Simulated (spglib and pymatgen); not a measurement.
Space group Amm2 (No. 38); a = 8.5688 Å, b = 5.3870 Å, c = 9.3802 Å, α = β = γ = 90.00°

```tsv
atom	site	symmetry	x	y	z
Ho	4c	.m.	0.1853	0.0000	0.6670
Ho	4c	.m.	0.3010	0.0000	0.3372
Al	2a	mm2	0.0000	0.0000	0.1638
Al	4e	m..	0.5000	0.2442	0.0816
Al	2b	mm2	0.5000	0.5000	0.3361
Fe	4c	.m.	0.2375	0.0000	0.9931
Fe	4d	m..	0.0000	0.2532	0.4211
```

Question: Do the factor-group analysis of the Γ-point phonons.

Answer: Point group mm2, 12 atoms in the primitive cell, 36 modes. Γ = 12A1 + 5A2 + 10B1 + 9B2. Acoustic: A1 + B1 + B2. IR active: 11A1 + 9B1 + 8B2. Raman active: 11A1 + 5A2 + 9B1 + 8B2. Silent: none. (Labels as in phonopy's character tables, standard setting.)

The structure is the DFT-relaxed one (GGA, GGA+U or r2SCAN) of Materials Project entry mp-1223944. Worked out with spglib and pymatgen to 0.01 Å.
